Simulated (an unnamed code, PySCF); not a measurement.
Isomers of C2H2O2. All species are isolated molecules in the gas phase. One relaxed conformer stands for each flexible species; it need not be the lowest. Strings in code marks are SMILES.

Quantity: electronic energy of isomers of C2H2O2 relative to `O=CC=O` (O–C–C–O torsion 180°), in kcal/mol. The restricted reference of `O=CC=O` is unstable towards unrestricted orbitals.

Level 1: frozen-core CCSDT(Q)/6-31g // B3LYP-D3(BJ)/def2-TZVP (unnamed code)
Level 2: frozen-core CCSD(T)/cc-pVDZ // B3LYP-D3(BJ)/def2-TZVP (unnamed code)
Level 3: B3LYP/3-21G // B3LYP-D3(BJ)/def2-TZVP (PySCF)
Level 4: PBE/6-31G* // B3LYP-D3(BJ)/def2-TZVP (PySCF)

| species | level 2 | level 3 | level 4 |
|---|---|---|---|
| `O=C1CO1` | 12.9 | 11.4 | 2.62 |
| `O=C=CO` | 19.8 | 12.2 | 17.1 |

Task: What does level 1 give for each?

Result: 
- `O=C1CO1`: 24.4
- `O=C=CO`: 20.8
